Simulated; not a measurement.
A set of cells, compared by their work function (top / bottom face where they differ).

Cell A: a slab of ZnO (wurtzite, P6₃mc) cut along (1 0 -1 0), 66 atoms, rectangular cell of 6.56 × 10.59 Å (69.4 Å²), symmetry P1 within 0.02 Å, 11.1 Å thick under 17 Å of vacuum, in-plane vectors held at the crystal's; planes from bottom to top: Zn4O4 × 6 | Zn8O8 | HO; added, foreign or displaced atoms, above the top plane: OH bound through O to 1 Zn at 1.86 Å; partly filled levels (a metallic host or states in the gap) with PBE; spin state with PBE: net moment 0.7 μB a cell, k-point mesh 4×2×1.
```
CELL_PARAMETERS angstrom
      6.55878     0.00000     0.00000
      0.00000    10.58649     0.00000
      0.00000     0.00000    27.68146
ATOMIC_POSITIONS crystal
  Zn 0.24872 0.99827 0.31834
  Zn 0.49902 0.23004 0.30149
  O  0.24884 0.30965 0.32312
  O  0.49905 0.05712 0.28902
  Zn 0.99932 0.00134 0.42450
  Zn 0.24869 0.24750 0.39407
  O  0.99894 0.31058 0.42613
  O  0.24846 0.05975 0.39006
  Zn 0.74604 0.99942 0.52664
  Zn 0.99865 0.24974 0.49582
  O  0.74843 0.31128 0.52859
  O  0.99981 0.06038 0.49351
  Zn 0.50480 0.99511 0.63608
  Zn 0.74895 0.24706 0.60093
  O  0.49788 0.31277 0.62915
  O  0.74874 0.06004 0.59526
  Zn 0.24890 0.49808 0.31787
  Zn 0.49904 0.72998 0.30062
  O  0.24896 0.80954 0.32228
  O  0.49899 0.55683 0.28844
  Zn 0.99895 0.50034 0.42321
  Zn 0.24881 0.74783 0.39314
  O  0.99908 0.81114 0.42488
  O  0.24871 0.55979 0.38963
  Zn 0.74883 0.49894 0.52458
  Zn 0.99934 0.75176 0.49422
  O  0.74901 0.81083 0.52667
  O  0.99884 0.56150 0.49224
  Zn 0.49873 0.48576 0.61680
  Zn 0.74805 0.75568 0.59834
  O  0.49864 0.81925 0.62504
  O  0.74785 0.56544 0.59487
  Zn 0.74933 0.99827 0.31838
  Zn 0.99905 0.22991 0.30131
  O  0.74921 0.30965 0.32310
  O  0.99899 0.05706 0.28872
  Zn 0.49891 0.00108 0.42370
  Zn 0.74935 0.24738 0.39403
  O  0.49909 0.31096 0.42571
  O  0.74974 0.05964 0.39013
  Zn 0.25322 0.00006 0.52743
  Zn 0.49934 0.25076 0.49528
  O  0.24957 0.31143 0.52835
  O  0.49903 0.06152 0.49245
  Zn 0.00084 0.98613 0.61852
  Zn 0.24849 0.24695 0.60005
  O  0.99938 0.31303 0.62793
  O  0.25292 0.06035 0.59622
  Zn 0.74911 0.49810 0.31787
  Zn 0.99900 0.72992 0.30056
  O  0.74908 0.80954 0.32229
  O  0.99901 0.55680 0.28833
  Zn 0.49901 0.50067 0.42304
  Zn 0.74923 0.74789 0.39317
  O  0.49895 0.81099 0.42481
  O  0.74923 0.55984 0.38962
  Zn 0.24899 0.49921 0.52456
  Zn 0.49865 0.75163 0.49419
  O  0.24897 0.81109 0.52689
  O  0.49895 0.56146 0.49212
  Zn 0.99891 0.48618 0.61656
  Zn 0.24910 0.75574 0.59858
  O  0.99823 0.81065 0.62815
  O  0.24959 0.56551 0.59483
  O  0.53632 0.09563 0.69084
  H  0.49992 0.18369 0.68385
```

Cell B: a slab of ZnO (wurtzite, P6₃mc) cut along (1 0 -1 0), 72 atoms, rectangular cell of 6.56 × 10.59 Å (69.4 Å²), symmetry P1 within 0.02 Å, 11.5 Å thick under 16 Å of vacuum, in-plane vectors held at the crystal's; planes from bottom to top: Zn4O4 × 8 | H4O4; added, foreign or displaced atoms, above the top plane: four times OH bound through O to 1 Zn at 1.90 Å; partly filled levels (a metallic host or states in the gap) with PBE; spin state with PBE: parallel moments, net moment 3.8 μB a cell, k-point mesh 4×2×1.
```xyz
72
Lattice="6.5588 0.0000 0.0000 0.0000 10.5865 0.0000 0.0000 0.0000 27.6815" Properties=species:S:1:pos:R:3 pbc="T T T"
Zn     1.6570    -0.1250     8.8344
Zn     3.2959     2.3281     8.3497
O      1.6565     3.1724     8.9465
O      3.2974     0.4961     8.0134
Zn     0.0218    -0.0911    11.7671
Zn     1.6565     2.5164    10.9137
O      0.0162     3.1874    11.7856
O      1.6572     0.5269    10.8086
Zn     4.9355    -0.0904    14.6116
Zn     0.0102     2.5499    13.7097
O      4.9330     3.2160    14.5966
O      0.0260     0.5466    13.6585
Zn     3.3098    -0.0167    17.5453
Zn     4.9041     2.6046    16.5671
O      3.2787     3.4145    17.2611
O      4.9320     0.6153    16.4449
Zn     1.6573     5.1700     8.8376
Zn     3.2961     7.6210     8.3507
O      1.6567     8.4643     8.9471
O      3.2961     5.7900     8.0124
Zn     0.0150     5.2001    11.7637
Zn     1.6565     7.8070    10.9128
O      0.0167     8.4823    11.7835
O      1.6580     5.8177    10.8142
Zn     4.9416     5.2191    14.6495
Zn     0.0170     7.8474    13.7066
O      4.9329     8.4944    14.5977
O      0.0139     5.8427    13.6529
Zn     3.2822     5.3055    17.5043
Zn     4.9247     7.9075    16.5733
O      3.2718     8.6625    17.2743
O      4.9576     5.9178    16.5072
Zn     4.9365    -0.1246     8.8378
Zn     0.0174     2.3286     8.3487
O      4.9359     3.1714     8.9465
O      0.0166     0.4959     8.0126
Zn     3.2942    -0.0925    11.7639
Zn     4.9354     2.5146    10.9135
O      3.2963     3.1887    11.7844
O      4.9377     0.5246    10.8142
Zn     1.6634    -0.0736    14.6509
Zn     3.2960     2.5543    13.7071
O      1.6529     3.2011    14.5982
O      3.2937     0.5495    13.6535
Zn     0.0038     0.0182    17.5034
Zn     1.6468     2.6138    16.5744
O     -0.0068     3.3709    17.2749
O      1.6811     0.6243    16.5094
Zn     4.9359     5.1694     8.8348
Zn     0.0171     7.6220     8.3492
O      4.9358     8.4645     8.9467
O      0.0179     5.7889     8.0131
Zn     3.3005     5.2014    11.7665
Zn     4.9353     7.8081    10.9136
O      3.2958     8.4809    11.7858
O      4.9368     5.8194    10.8090
Zn     1.6559     5.2038    14.6123
Zn     3.2887     7.8440    13.7103
O      1.6526     8.5097    14.5968
O      3.3046     5.8404    13.6580
Zn     0.0276     5.2809    17.5416
Zn     1.6243     7.8983    16.5663
O     -0.0020     8.7101    17.2619
O      1.6516     5.9095    16.4451
O      3.7227     1.0931    19.0278
H      2.9571     1.4342    19.5217
O      3.2859     6.5197    18.9674
H      2.3407     6.6776    19.2168
O     -0.0015     1.2353    18.9628
H      5.6085     1.3818    19.2113
O      0.4268     6.4077    19.0159
H      6.2135     6.7389    19.5073
```

All numbers come from an electronic-structure code, plane waves with PAW, the program's default PAW set, cutoff 420 eV. The structures are at rest with PBE, within the held lattices. Neutral cells; Fermi-Dirac smearing of at most 0.05 eV in the solids, energies taken to zero width. Larger cells are relaxed from a start prepared with the learned potential CHGNet, on a coarser mesh till forces fall under 0.03 eV/Å, which some starts already meet. Cells are local rest points, mostly with their start's symmetry. Spin states are those reached from the starting moments, not proven ground states. No correction for cell size. A dispersion term ran beside these levels; it doesn't touch the electrons. Vacuum level less Fermi level; the slabs are metallic.

**Question.** Give the work function (top / bottom face where they differ) (eV) at the level PBE, cell by cell.

**Answer.** 
```csv
system,PBE
A,6.60 / 5.81
B,6.68 / 5.85
```

With PBE the top face's value of B exceeds that of A by 0.08 eV.
